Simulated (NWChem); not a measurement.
System meant: C₄H₉O, doublet; SMILES [CH](CCO)C

Here is an NWChem input.

```
start job
memory heap 200 mb stack 900 mb global 1100 mb
geometry units angstroms noautoz
  C      0.521725    -2.259321    -0.153442
  C     -0.552862    -1.319978     0.274246
  C     -0.660981     0.064755    -0.268993
  C      0.320748     1.079448     0.372719
  O      0.143639     2.397750    -0.105350
  H      0.786826    -2.120955    -1.224403
  H      1.473503    -2.117260     0.419650
  H      0.234691    -3.321187    -0.003309
  H     -1.147249    -1.576530     1.168025
  H     -0.459905     0.058202    -1.367907
  H     -1.684646     0.474089    -0.130763
  H      1.368926     0.714038     0.232105
  H      0.142572     1.117428     1.467869
  H      0.313944     2.379468    -1.065115
end
basis spherical
  * library def2-svp
end
dft
  odft
  mult 3
  xc pbe0
  iterations 150
  mulliken
end
task dft energy
```

End of the output:

```
 Summary of "ao basis" -> "" (spherical)
 ------------------------------------------------------------------------------
       Tag                 Description            Shells   Functions and Types
 ---------------- ------------------------------  ------  ---------------------
 *                          def2-svp                  on all atoms

                                 NWChem DFT Module
                                 -----------------

 Summary of "ao basis" -> "ao basis" (spherical)
 ------------------------------------------------------------------------------
       Tag                 Description            Shells   Functions and Types
 ---------------- ------------------------------  ------  ---------------------
 C                          def2-svp                 6       14   3s2p1d
 O                          def2-svp                 6       14   3s2p1d
 H                          def2-svp                 3        5   2s1p

 Summary of "ao basis" -> "ao basis" (spherical)
 ------------------------------------------------------------------------------
       Tag                 Description            Shells   Functions and Types
 ---------------- ------------------------------  ------  ---------------------
 C                          def2-svp                 6       14   3s2p1d
 O                          def2-svp                 6       14   3s2p1d
 H                          def2-svp                 3        5   2s1p

  number of electrons :                   41
  multiplicity        :                    3
 ------------------------------------------------------------------------
  no. of electrons and multiplicity not compatible                  41
 ------------------------------------------------------------------------
 ------------------------------------------------------------------------
  current input line :
    29: task dft energy
 ------------------------------------------------------------------------
 ------------------------------------------------------------------------
 There is an error in the input file
 ------------------------------------------------------------------------
 For more information see the NWChem manual at https://nwchemgit.github.io

0: no. of electrons and multiplicity not compatible:Received an Error in Communication
```

Q: Find the fault in this run and fix the input.

A: The program refused the input. Cause: the multiplicity doesn't fit the number of electrons (an even count wants an odd multiplicity, and the reverse). This input runs:
```
start job
memory heap 200 mb stack 900 mb global 1100 mb
geometry units angstroms noautoz
  C      0.521725    -2.259321    -0.153442
  C     -0.552862    -1.319978     0.274246
  C     -0.660981     0.064755    -0.268993
  C      0.320748     1.079448     0.372719
  O      0.143639     2.397750    -0.105350
  H      0.786826    -2.120955    -1.224403
  H      1.473503    -2.117260     0.419650
  H      0.234691    -3.321187    -0.003309
  H     -1.147249    -1.576530     1.168025
  H     -0.459905     0.058202    -1.367907
  H     -1.684646     0.474089    -0.130763
  H      1.368926     0.714038     0.232105
  H      0.142572     1.117428     1.467869
  H      0.313944     2.379468    -1.065115
end
basis spherical
  * library def2-svp
end
dft
  odft
  mult 2
  xc pbe0
  iterations 150
  mulliken
end
task dft energy
```
It converges to -232.55456 Ha (PBE0/def2-SVP, spin-unrestricted).
